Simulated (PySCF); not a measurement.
Gas-phase reaction: 2 SiH2(NH2)2 + NH2OH ⇌ 5 NH2 + Si2H5 + O

Energies from PySCF, thermal terms from the rigid-rotor harmonic-oscillator model, ideal gas at 1 bar. † marks an energy on the PBE0/def2-TZVP geometry and frequencies; other levels use their own. 6-31G* has spherical d functions here. Open shells (unrestricted): NH2 (multiplicity 2), Si2H5 (multiplicity 2), O (multiplicity 3); the rest are closed-shell singlets. Spin-orbit splitting is ignored; it lowers the true energy and changes the entropy of O. B3LYP is the form with VWN-RPA correlation. SiH2(NH2)2, Si2H5: computed as isolated molecules; such fragments, hydroxides, amides, oligomers or adducts are transient or little studied in the gas.

LDA/def2-TZVP† gives ΔH°(298 K) = 2134 kJ.

What do B3LYP/6-31G*, r2SCAN/def2-TZVP†, BLYP/def2-TZVP† give?

B3LYP/6-31G*: 1602 kJ; r2SCAN/def2-TZVP†: 1654 kJ; BLYP/def2-TZVP†: 1649 kJ. For scale, ΔH°(298 K) is 2134 kJ at this level, 1763 kJ at ωB97M-V/def2-TZVP†, and runs from 1001 to 2573 kJ over the 20 levels computed.
